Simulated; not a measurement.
The lowest singlet and triplet of C2H4 (SMILES [CH]C); geometries from B3LYP-D3(BJ)/def2-TZVP, each state relaxed from the structure named, with no frequency check.
Singlet at the triplet's geometry (charge 0, multiplicity 1):
```xyz
6

C      0.793    -0.289    -0.109
C     -0.594     0.139     0.044
H      1.753     0.141     0.140
H     -0.865     0.298     1.098
H     -1.283    -0.614    -0.352
H     -0.800     1.076    -0.493
```

```
level                                     gap E(singlet) − E(triplet), vertical, at the triplet's geometry (kJ/mol)   cost
----------------------------------------  -------------------------------------------------------------------------  -----
U-HF/cc-pVTZ (spin-contaminated)                                                                               63.9      -
R-HF/cc-pVQZ                                                                                                  149.8      -
U-HF/cc-pVQZ (spin-contaminated)                                                                               62.9      -
U-r2SCAN/def2-TZVPP (spin-contaminated)                                                                        32.0     ×5
U-B3LYP/def2-TZVPP (spin-contaminated)                                                                         25.1     ×2
R-PBE0/def2-TZVPP                                                                                              99.4   ×0.8
U-wB97X-V/def2-TZVPP (spin-contaminated)                                                                       27.4     ×6
R-B2PLYP/def2-TZVPP                                                                                            79.5     ×1
R-MP2/cc-pVTZ                                                                                                  92.8      -
U-MP2/cc-pVQZ (spin-contaminated)                                                                              45.8      -
U-SCS-MP2/cc-pVTZ (spin-contaminated)                                                                          33.9      -
U-CCSD/cc-pVDZ (spin-contaminated)                                                                             39.7      -
R-CCSD(T)/cc-pVTZ                                                                                              76.0     ×4
U-CCSD(T)/cc-pVTZ (spin-contaminated)                                                                          29.3    ×10
R-CCSD(T)/cc-pVQZ                                                                                              71.8  ×200*
R-CCSDT/cc-pVDZ                                                                                                87.3      -
R-CCSDT(Q)/cc-pVDZ                                                                                             86.5    ×20
SA-CASSCF(2,2)/cc-pVQZ                                                                                         88.9      -
SC-NEVPT2 on SA-CASSCF(2,2)/cc-pVDZ                                                                            90.4      -
FIC-MRCISD+Q on SA-CASSCF(2,2)/cc-pVTZ                                                                         72.9      -
```

The rows run from 25.1 (U-B3LYP/def2-TZVPP (spin-contaminated)) to 149.8 kJ/mol (R-HF/cc-pVQZ). From cc-pVTZ to cc-pVQZ R-CCSD(T) changes by -4.3.

A positive gap puts the triplet lower; no zero-point energy. R- takes a restricted singlet. U- takes an unrestricted singlet (broken symmetry where lower, unprojected). The triplet is unrestricted in single-reference levels. Active spaces average the two states.

Correlated levels freeze the cores.

Doubts at one or more of the structures used: a restricted determinant that unrestricted orbitals would lower (R-HF/cc-pVQZ, R-PBE0/def2-TZVPP, R-B2PLYP/def2-TZVPP, R-MP2/cc-pVTZ, R-CCSD(T)/cc-pVTZ, R-CCSD(T)/cc-pVQZ, R-CCSDT/cc-pVDZ, R-CCSDT(Q)/cc-pVDZ); the program's own flag: other amplitudes (U-CCSD/cc-pVDZ (spin-contaminated), U-CCSD(T)/cc-pVTZ (spin-contaminated)).

Codes used: unnamed code (Gaussian basis) for Hartree–Fock, density functionals and correlated methods. Values without a source in brackets are computed.

Costs are rough ratios of core time to R-PBE/def2-TZVPP (about 2.8 s over the structures, on one shared machine); a dash marks a level with no comparable run of its own. A star marks coupled-cluster runs past 200 virtual orbitals, where the program's memory plan changes under this machine's limit, so their costs aren't comparable with smaller runs.

The program is a quantum-chemistry and plane-wave code.
